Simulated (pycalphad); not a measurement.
CALPHAD calculation (pycalphad, COST 507 light-alloy database (1999)), 1 atm. These are 1990s assessments: newer ones move some temperatures and phases. Phase fractions are per mole of atoms.

### Question
Give the equilibrium state of Cu-80Mg (at.%) at 177 °C.

### Answer
```
T = 450.00 K, P = 101325 Pa, N = 1 mol of atoms
G = -21149 J/mol, H = -1820 J/mol, S = 42.95 J/(mol K)  (SER reference)
chemical potentials (J/mol): Cu -43532, Mg -15553
phase             fraction      x(Cu)      x(Mg)
CUMG2               0.6000     0.3333     0.6667
HCP_A3              0.4000   1.74e-06     1.0000
```

### Question
Give the equilibrium state of Cu-80Mg (at.%) at 502 °C.

### Answer
```
T = 775.00 K, P = 101325 Pa, N = 1 mol of atoms
G = -37905 J/mol, H = 15546 J/mol, S = 68.97 J/(mol K)  (SER reference)
chemical potentials (J/mol): Cu -58824, Mg -32676
phase             fraction      x(Cu)      x(Mg)
LIQUID              0.8617     0.1786     0.8214
CUMG2               0.1383     0.3333     0.6667
```

Database names, with the compositions (at.%) that they take in these runs: CUMG2: Mg 67 Cu 33. HCP_A3 is hcp.
